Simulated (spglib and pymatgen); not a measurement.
# KSO3 in P321

Space group P321 (No. 150); a = 9.8724 Å, b = 9.8724 Å, c = 6.2989 Å, α = 90.00°, β = 90.00°, γ = 120.00°

```tsv
atom	site	symmetry	x	y	z
K	3e	.2.	0.0000	0.2781	0.0000
K	3f	.2.	0.3786	0.3786	0.5000
S	2d	3..	0.3333	0.6667	0.1879
S	2c	3..	0.0000	0.0000	0.3261
S	2d	3..	0.6667	0.3333	0.1568
O	6g	1	0.1790	0.5397	0.2472
O	6g	1	0.5021	0.2561	0.2146
O	6g	1	0.1354	0.1482	0.2654
```

### Question
How many optical modes are there at Γ, of which symmetry, and which show in IR and Raman spectra?

### Answer
Point group 32, 30 atoms in the primitive cell, 90 modes. Γ = 14A1 + 16A2 + 30E. Acoustic: A2 + E. IR active: 15A2 + 29E. Raman active: 14A1 + 29E. Silent: none. (Labels as in phonopy's character tables, standard setting.)

The structure is the DFT-relaxed one (GGA, GGA+U or r2SCAN) of Materials Project entry mp-558546. Worked out with spglib and pymatgen to 0.01 Å.
